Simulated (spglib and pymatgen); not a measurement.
```cif
data_C4As4Cr12
_chemical_formula_sum 'Cr12 As4 C4'
_space_group_name_H-M_alt 'Cmcm'
_space_group_IT_number 63
_space_group_name_Hall '-C 2c 2'
_cell_length_a 2.97837
_cell_length_b 10.25129
_cell_length_c 7.46558
_cell_angle_alpha 90.000
_cell_angle_beta 90.000
_cell_angle_gamma 90.000
loop_
_space_group_symop_operation_xyz
  'x, y, z'
  '-x, -y, -z'
  '-x, -y, z+1/2'
  'x, y, -z+1/2'
  'x, -y, -z'
  '-x, y, z'
  '-x, y, -z+1/2'
  'x, -y, z+1/2'
  'x+1/2, y+1/2, z'
  '-x+1/2, -y+1/2, -z'
  '-x+1/2, -y+1/2, z+1/2'
  'x+1/2, y+1/2, -z+1/2'
  'x+1/2, -y+1/2, -z'
  '-x+1/2, y+1/2, z'
  '-x+1/2, y+1/2, -z+1/2'
  'x+1/2, -y+1/2, z+1/2'
loop_
_atom_site_label
_atom_site_type_symbol
_atom_site_symmetry_multiplicity
_atom_site_Wyckoff_symbol
_atom_site_fract_x
_atom_site_fract_y
_atom_site_fract_z
_atom_site_occupancy
Cr1 Cr 8 f 0.00000 0.62299 0.05191 1
Cr2 Cr 4 c 0.00000 0.03900 0.75000 1
As1 As 4 c 0.00000 0.26232 0.25000 1
C1 C 4 a 0.00000 0.00000 0.00000 1
```

Problem. How many optical modes are there at Γ, of which symmetry, and which show in IR and Raman spectra?

Solution. Point group mmm, 10 atoms in the primitive cell, 30 modes. Γ = 4Ag + 3B1g + B2g + 4B3g + 2Au + 6B1u + 6B2u + 4B3u. Acoustic: B1u + B2u + B3u. IR active: 5B1u + 5B2u + 3B3u. Raman active: 4Ag + 3B1g + B2g + 4B3g. Silent: 2Au. (Labels as in phonopy's character tables, standard setting.)

Coordinates from mp-1079324 of the Materials Project (computed, not measured). (spglib and pymatgen; tolerance 0.01 Å.)
